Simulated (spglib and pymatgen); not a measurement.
# Zn2ReN3 in Cmc2₁

Space group Cmc2₁ (No. 36); a = 10.036 Å, b = 5.602 Å, c = 5.300 Å, α = 90.00°, β = 90.00°, γ = 90.00°

```json
[
 {"atom": "Zn", "site": "8b", "symmetry": "1", "x": "0.1665", "y": "0.3603", "z": "0.0206"},
 {"atom": "Re", "site": "4a", "symmetry": "m..", "x": "0.0000", "y": "0.1299", "z": "0.5559"},
 {"atom": "N", "site": "8b", "symmetry": "1", "x": "0.3407", "y": "0.2101", "z": "0.1373"},
 {"atom": "N", "site": "4a", "symmetry": "m..", "x": "0.0000", "y": "0.1982", "z": "0.1839"}
]
```

Task: Do the factor-group analysis of the Γ-point phonons.

Result: Point group mm2, 12 atoms in the primitive cell, 36 modes. Γ = 10A1 + 8A2 + 8B1 + 10B2. Acoustic: A1 + B1 + B2. IR active: 9A1 + 7B1 + 9B2. Raman active: 9A1 + 8A2 + 7B1 + 9B2. Silent: none. (Labels as in phonopy's character tables, standard setting.)

Structure: Materials Project mp-1029257, relaxed with DFT. Analysis: spglib and pymatgen, 0.01 Å.
